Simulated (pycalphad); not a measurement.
Source of the numbers: pycalphad with the COST 507 light-alloy database (1999); pressure 1 atm. No gas phase is included, though pure Al would boil below 3050 K. The database dates from 1999; later assessments differ in places, in temperatures and in the compounds included. Kinetics are ignored, which matters at the lower temperatures.

## W-17.86Al (wt.%): equilibrium cooling sequence

```csv
T (K),phases above,phases below
2912.3,LIQUID,BCC_A2 + LIQUID
1925.6,BCC_A2 + LIQUID,AL2W + BCC_A2
1602.6,AL2W + BCC_A2,AL7W3 + BCC_A2
1580.0,AL7W3 + BCC_A2,AL77W23 + BCC_A2
1571.0,AL77W23 + BCC_A2,AL4W + BCC_A2
```

Changes were sought between steps of 50 K, so a narrower field can be missed.

Database names, with the compositions (at.%) that they take in these runs: AL2W: Al 67 W 33; AL7W3: Al 70 W 30; AL4W: Al 80 W 20. BCC_A2 is bcc.
